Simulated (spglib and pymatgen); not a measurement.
```cif
data_Cd2In2Sm2
_chemical_formula_sum 'Sm2 Cd2 In2'
_space_group_name_H-M_alt 'P-3m1'
_space_group_IT_number 164
_space_group_name_Hall '-P 3 2"'
_cell_length_a 4.86708
_cell_length_b 4.86708
_cell_length_c 7.64239
_cell_angle_alpha 90.000
_cell_angle_beta 90.000
_cell_angle_gamma 120.000
loop_
_atom_site_label
_atom_site_type_symbol
_atom_site_symmetry_multiplicity
_atom_site_Wyckoff_symbol
_atom_site_fract_x
_atom_site_fract_y
_atom_site_fract_z
_atom_site_occupancy
Sm1 Sm 2 c 0.00000 0.00000 0.26276 1
Cd1 Cd 2 d 0.33333 0.66667 0.47130 1
In1 In 2 d 0.33333 0.66667 0.05380 1
```

Q: Compute the powder pattern for Cu Kα radiation (λ = 1.54184 Å).

A: Simulated powder pattern, Cu Kα, λ = 1.54184 Å (kinematic, ideal powder, no thermal factors, no anomalous dispersion; the 30 strongest lines at most, above 1 %, up to 2θ = 90°):

```tsv
2θ (°)	d (Å)	I/Imax (%)	hkl
21.08	4.215	2.3	(1 0 -1 0)
23.28	3.821	1.6	(0002)
24.11	3.691	8.9	(1 0 -1 1)+(0 1 -1 1)
31.60	2.831	100	(1 0 -1 2)+(0 1 -1 2)
36.94	2.434	77	(1 1 -2 0)
41.42	2.180	17	(0 1 -1 3)+(1 0 -1 3)
44.12	2.053	1.6	(1 1 -2 2)
44.60	2.032	1.7	(0 2 -2 1)+(2 0 -2 1)
47.59	1.911	5.5	(0004)
49.38	1.845	28	(0 2 -2 2)+(2 0 -2 2)
52.59	1.740	3.3	(0 1 -1 4)+(1 0 -1 4)
56.69	1.624	6.4	(2 0 -2 3)+(0 2 -2 3)
59.25	1.560	1.4	(2 1 -3 1)+(1 2 -3 1)
61.73	1.503	15	(1 1 -2 4)
63.24	1.470	26	(2 1 -3 2)+(1 2 -3 2)
64.89	1.437	6.2	(1 0 -1 5)+(0 1 -1 5)
66.00	1.416	1.7	(2 0 -2 4)+(0 2 -2 4)
66.56	1.405	13	(3 0 -3 0)
69.60	1.351	6.8	(1 2 -3 3)+(2 1 -3 3)
73.11	1.294	2.8	(1 1 -2 5)
77.08	1.237	3.7	(0 2 -2 5)+(2 0 -2 5)
78.11	1.224	2.1	(1 2 -3 4)+(2 1 -3 4)
78.44	1.219	2.1	(1 0 -1 6)+(0 1 -1 6)
78.63	1.217	8.2	(2 2 -4 0)
85.86	1.132	6.0	(3 0 -3 4)+(0 3 -3 4)
86.18	1.128	1.6	(1 1 -2 6)
87.20	1.118	11	(1 3 -4 2)+(3 1 -4 2)
88.69	1.103	5.4	(2 1 -3 5)+(1 2 -3 5)
```

The structure is the DFT-relaxed one (GGA, GGA+U or r2SCAN) of Materials Project entry mp-1219107. Worked out with spglib and pymatgen to 0.01 Å.
